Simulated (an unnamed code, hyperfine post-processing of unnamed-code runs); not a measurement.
# LiVH2OF5: paramagnetic NMR shifts, part 2 of 2

How far does V shift the 7Li, 19F and 1H resonances of LiVH2OF5 at 320 K?

DFT, PBEsol+U, plane-wave PAW, default files, collinear spin, scalar-relativistic.

So far. Step 2 (All moments parallel): Spin density in the bc plane of the conventional cell at fractional x = 0.000, with atoms of V and F and O within 0.2 Å of it.

**3. One ion reversed at a time**

Above the ordering point the moments are not free: their couplings set the Weiss constant, which scales every shift. Reversing one ion measures these couplings, and shows at once how much of each shift that ion sends.

input.yaml reads:

```yaml
crystal:
  lattice:
    - [4.710218, -3.231736, 0.0]
    - [4.710218, 3.231736, 0.0]
    - [-0.609667, 0.0, 7.747219]
  atoms:
    - { symbol: V, position: [0.7645681097, 0.2354318903, 0.0], spin: -0.8 }
    - { symbol: V, position: [0.234445679, 0.765554321, 0.5], spin: 0.8 }
    - { symbol: F, position: [0.6450457194, 0.0313584538, 0.1022267072] }
    - { symbol: F, position: [0.6424728794, 0.154194476, 0.7811484016] }
    - { symbol: F, position: [0.0890258973, 0.5926185285, 0.6261972974] }
    - { symbol: F, position: [0.5113494173, 0.4886505827, 0.5] }
    - { symbol: F, position: [0.845805524, 0.3575271206, 0.2188515984] }
    - { symbol: F, position: [0.0832240415, 0.6888099962, 0.3003692564] }
    - { symbol: F, position: [0.4849177871, 0.5150822129, 0.0] }
    - { symbol: F, position: [0.9686415462, 0.3549542806, 0.8977732928] }
    - { symbol: F, position: [0.3111900038, 0.9167759585, 0.6996307436] }
    - { symbol: F, position: [0.4073814715, 0.9109741027, 0.3738027026] }
    - { symbol: O, position: [0.9194891982, 0.0805108018, 0.5] }
    - { symbol: O, position: [0.0808756869, 0.9191243131, 0.0] }
    - { symbol: Li, position: [0.2688890928, 0.2879979117, 0.7395645163] }
    - { symbol: Li, position: [0.7120020883, 0.7311109072, 0.2604354837] }
    - { symbol: H, position: [0.7970238971, 0.1316448216, 0.5928486946] }
    - { symbol: H, position: [0.8683551784, 0.2029761029, 0.4071513054] }
    - { symbol: H, position: [0.132863564, 0.798045782, 0.0918990497] }
    - { symbol: H, position: [0.201954218, 0.867136436, 0.9081009503] }
magnetization:
  spin_polarized: true
kpoints:
  mp_grid: { grid: [4, 4, 3] }
scf:
  lower_state_search: "off"
  occupations: { method: fermi_dirac, width: 0.02 }
hamiltonian:
  xc: pbesol
  hubbard: [{ species: V, l: d, u_eff: 3.25 }]
output:
  efg:
    contact_densities: true
    quadrupole_moments_barn: { V: -0.052, O: -0.02558, Li: -0.0401, H: 0.00285783 }
  forces: false
```

On the command line:

```
dft run input.yaml --threads 4 --pin off --max-ram 16384MiB --backend cpu --events-out ev --progress --plain --runs-dir out
```

The program printed:

```text
[a pick of lines, long numbers rounded; other set-up, energy and force rows are left out]
[...]
atom   1  V  V_zz =    +7.587415   η = 0.0839   by run symmetry: allowed   C_q = -9.5401 MHz
[...]
atom   2  V  V_zz =   +11.186343   η = 0.1208   by run symmetry: allowed   C_q = -14.0652 MHz
[...]
atom   3  F  V_zz =    +7.323483   η = 0.2069   by run symmetry: allowed
[...]
atom   4  F  V_zz =    +7.935225   η = 0.7685   by run symmetry: allowed
[...]
atom   5  F  V_zz =    +7.524653   η = 0.5194   by run symmetry: allowed
[...]
atom   6  F  V_zz =    +8.185283   η = 0.9780   by run symmetry: allowed
[...]
atom   7  F  V_zz =    +7.935225   η = 0.7685   by run symmetry: allowed
[...]
atom   8  F  V_zz =    +7.299748   η = 0.4116   by run symmetry: allowed
[...]
atom   9  F  V_zz =    +8.113164   η = 0.8648   by run symmetry: allowed
[...]
atom  10  F  V_zz =    +7.323483   η = 0.2069   by run symmetry: allowed
[...]
atom  11  F  V_zz =    +7.299748   η = 0.4116   by run symmetry: allowed
[...]
atom  12  F  V_zz =    +7.524653   η = 0.5194   by run symmetry: allowed
[...]
atom  13  O  V_zz =   -14.401928   η = 0.5592   by run symmetry: allowed   C_q = +8.9079 MHz
[...]
atom  14  O  V_zz =   -15.965102   η = 0.5220   by run symmetry: allowed   C_q = +9.8748 MHz
[...]
atom  15  Li V_zz =    -0.172956   η = 0.9922   by run symmetry: allowed   C_q = +0.1677 MHz
[...]
atom  16  Li V_zz =    -0.172956   η = 0.9922   by run symmetry: allowed   C_q = +0.1677 MHz
[...]
atom  17  H  V_zz =    +3.230034   η = 0.1194   by run symmetry: allowed   C_q = +0.2232 MHz
[...]
atom  18  H  V_zz =    +3.230034   η = 0.1194   by run symmetry: allowed   C_q = +0.2232 MHz
[...]
atom  19  H  V_zz =    +3.635568   η = 0.1271   by run symmetry: allowed   C_q = +0.2512 MHz
[...]
atom  20  H  V_zz =    +3.635568   η = 0.1271   by run symmetry: allowed   C_q = +0.2512 MHz
[...]
Occupation matrices written to <dir>
```

It took 43 s on 4 threads of Arm Neoverse V1, shared host; peak memory 1.1 GiB; 2.8 min of CPU time.

The parallel state has -15373.6558 eV at zero smearing. Each flip reverses one ion with all its periodic images. It gives an energy and, by half the change of the contact field, the share of that set of ions in each shift at 320 K (ppm; atoms of one site can get unlike shares):

| atom reversed | energy (eV) | change (meV) | Li | F(1) | F(2) | F(3) | F(4) | F(5) | F(6) |
| --- | --- | --- | --- | --- | --- | --- | --- | --- | --- |
| V1 | -15373.6557 | 0.1 | 37 | -133 | -186 | 11 | 5.5 | -2.4 | -279 |
| V2 | -15373.6557 | 0.1 | 67 | -17 | 104 | -144 | -254 | -66 | -1.9 |

In mean-field theory Θ = ΔE (S + 1) / (6 S k_B), as a plain mean over the flips, not weighted by how often each ion occurs: Θ = 1 K. Couplings between an ion and its own images are missing, and in this cell images lie no farther than 1.2 times the shortest distance between magnetic ions, so couplings that may matter are lost and this Θ is not relied on. Θ = 0 is used for the shifts.

**4. Other levels of theory**

Spin transfer to the ligands hangs on how far the functional delocalises the open shell, so other levels show how much the fields depend on it.

Contact fields (T) with all moments parallel; times on 4 threads of Arm Neoverse V1, shared host.

| level | moment (μB) | time | Li | F(1) | F(2) | F(3) | F(4) | F(5) |
| --- | --- | --- | --- | --- | --- | --- | --- | --- |
| PBEsol +U V 3.25 eV | 2.00 | 47 s | 0.0495 | -0.0713 | -0.0393 | -0.0635 | -0.118 | -0.0327 |
| PBEsol +U V 4 eV | 2.00 | 45 s | 0.0470 | -0.0840 | -0.0549 | -0.0777 | -0.132 | -0.0443 |
| LDA +U V 3.25 eV | 2.00 | 52 s | 0.0546 | -0.108 | -0.137 | -0.158 | -0.214 | -0.0747 |

**5. Scaling to the paramagnet**

The shift is δ = B · g μB (S + 1) / (3 k_B (T − Θ)) with g = 2; at 320 K and Θ = 0 K one tesla gives 2099 ppm. The anisotropy is a sum over point dipoles on the V ions, scaled alike; on atoms bound to V, spin in their own p shell adds an anisotropy that this leaves out.

| site | nucleus | δ_iso (ppm) | reduced anisotropy (ppm) | asymmetry |
| --- | --- | --- | --- | --- |
| Li | 7Li | 104 | -62 | 0.65 |
| F(1) | 19F | -150 | 662 | 0.02 |
| F(2) | 19F | -83 | 558 | 0.04 |
| F(3) | 19F | -133 | 589 | 0.02 |
| F(4) | 19F | -248 | 659 | 0.07 |
| F(5) | 19F | -69 | 616 | 0.06 |
| F(6) | 19F | -281 | 645 | 0.07 |
| H(1) | 1H | 156 | 160 | 0.71 |
| H(2) | 1H | 41 | 161 | 0.70 |
| O(1) | 17O | -1680 | 429 | 0.18 |
| O(2) | 17O | -1530 | 428 | 0.17 |

The reduced anisotropy is δ_zz − δ_iso, with zz the principal value farthest from δ_iso. The Weiss constant adds its own doubt: exchange couplings from semilocal functionals with a U can miss even their sign, and a Θ lower by 100 K would lower every shift by 24 %.

19F MAS at 2.35 T (94.2 MHz), 62.5 kHz, 320 K; contact and dipolar shift alone, no orbital or quadrupolar part; lines under 1.5 % of the strongest are left out. Lines of the NMR spectrum (strongest = 100):

| position (ppm) | label | intensity |
| --- | --- | --- |
| -944.9 | F(6) -1 | 3.6 |
| -911.7 | F(4) -1 | 3.8 |
| -813.3 | F(1) -1 | 7.6 |
| -796.9 | F(3) -1 | 6.1 |
| -746.1 | F(2) -1 | 5.5 |
| -732.2 | F(5) -1 | 6.6 |
| -281.3 | F(6) centre | 48 |
| -248.1 | F(4) centre | 48 |
| -149.7 | F(1) centre | 96 |
| -133.3 | F(3) centre | 99 |
| -82.5 | F(2) centre | 100 |
| -68.6 | F(5) centre | 98 |
| 382.4 | F(6) +1 | 2.7 |
| 415.6 | F(4) +1 | 2.8 |
| 513.9 | F(1) +1 | 5.7 |
| 530.3 | F(3) +1 | 4.7 |
| 581.1 | F(2) +1 | 4.3 |
| 595.1 | F(5) +1 | 5.1 |

**6. Outcome**

```json
{
  "spin of V": "0.50",
  "Weiss constant, mean field (rough, not used)": "1 K",
  "7Li contact shift at 320 K, Θ = 0 K": "104 ppm",
  "19F contact shift at 320 K, Θ = 0 K": "-150, -83, -133, -248, -69, -281 ppm",
  "1H contact shift at 320 K, Θ = 0 K": "156, 41 ppm",
  "17O contact shift at 320 K, Θ = 0 K": "-1680, -1530 ppm"
}
```

**Reading.** At 320 K the V moments shift 7Li on Li by 104 ppm, 19F on F(1) by -150 ppm, 19F on F(2) by -83 ppm, 19F on F(3) by -133 ppm, 19F on F(4) by -248 ppm and 19F on F(5) by -69 ppm, scaled with a pure Curie law. No measured Weiss constant is at hand, and the one from single flips is too rough to scale with, so the shifts are given for a pure Curie law; each 30 K of Θ would move them by about 9 %. Over the levels shown that keep the moment, the field at Li runs from 0.0470 T (PBEsol +U V 4 eV) to 0.0546 T (LDA +U V 3.25 eV). 1 further run of this session (trial settings, or flips that did not finish) is not shown. All this holds only well above the ordering temperature and the strongest exchange, neither of which is computed. The orbital (chemical) shift and the pseudocontact shift from g anisotropy are not included. The moment is taken as spin only; V in this state can carry an orbital part, which tends to lower the real effective moment. For anions bound to the magnetic ion the point-dipole anisotropy lacks the spin in their own p orbitals, and their lines are broad and relax fast. On F(1), F(2), F(3), F(4), F(5) and F(6) total and valence fields differ by over a quarter of the total (by up to 8.1 times the total); that core part hangs on the functional and on the program's treatment of the cores, and where it exceeds the total neither size nor sign of the shift is settled. The dipole sum is for a spherical crystallite; bulk susceptibility, which broadens real lines, and quadrupolar couplings are left out.

[Logs are printed without paths, hosts, clocks, repeated set-up lines and the standing remarks that a program may print on its own settings, such as how far it seeks lower states.]

[Hosts, paths, dates, database ids (printed as entryN), source tags and the programs' standing remarks are cut or masked in the printed files.]
